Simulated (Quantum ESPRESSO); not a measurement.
Field gradients of K₂NaBiBr₆ from PBE PAW (JTH datasets; density from pw.x of a modified build of Quantum ESPRESSO, gradients reconstructed from it by a script), 30 Ha, k-mesh 4×4×4 through Γ:

```
CELL_PARAMETERS angstrom
      0.00000     5.74885     5.74885
      5.74885     0.00000     5.74885
      5.74885     5.74885     0.00000
ATOMIC_POSITIONS crystal
  K  0.75000 0.75000 0.75000
  K  0.25000 0.25000 0.25000
  Na 0.50000 0.50000 0.50000
  Bi 0.00000 0.00000 0.00000
  Br 0.75135 0.24865 0.24865
  Br 0.24865 0.75135 0.75135
  Br 0.24865 0.75135 0.24865
  Br 0.75135 0.24865 0.75135
  Br 0.24865 0.24865 0.75135
  Br 0.75135 0.75135 0.24865
```
The geometry is a computed Materials Project entry, not a measured one. It is K2NaBiBr6 in Fm-3m; whether this form has been observed was not checked. Stability against distortions was not tested.

Vzz is the sum of three terms, each taken along its main axis: the smooth valence density, the ions (nucleus and frozen core) with the augmentation charges of all other spheres, and the all-electron minus smooth density in the atom's own sphere. The split hangs on the datasets.  Cores are frozen. Against all-electron runs on small test molecules, this scheme's |Vzz| missed by −5 % on Br.

```
site                          smooth valence density  ions and other spheres  own sphere  Vzz (a.u.)
----------------------------  ----------------------  ----------------------  ----------  ----------
Br (atoms 5, 6, 7, 8, 9, 10)                  -0.080                   0.136  (withheld)  (withheld)
```

Some entries are withheld; supply them.


- Br (atoms 5, 6, 7, 8, 9, 10), own sphere: 2.134
- Br (atoms 5, 6, 7, 8, 9, 10), Vzz (a.u.): 2.190
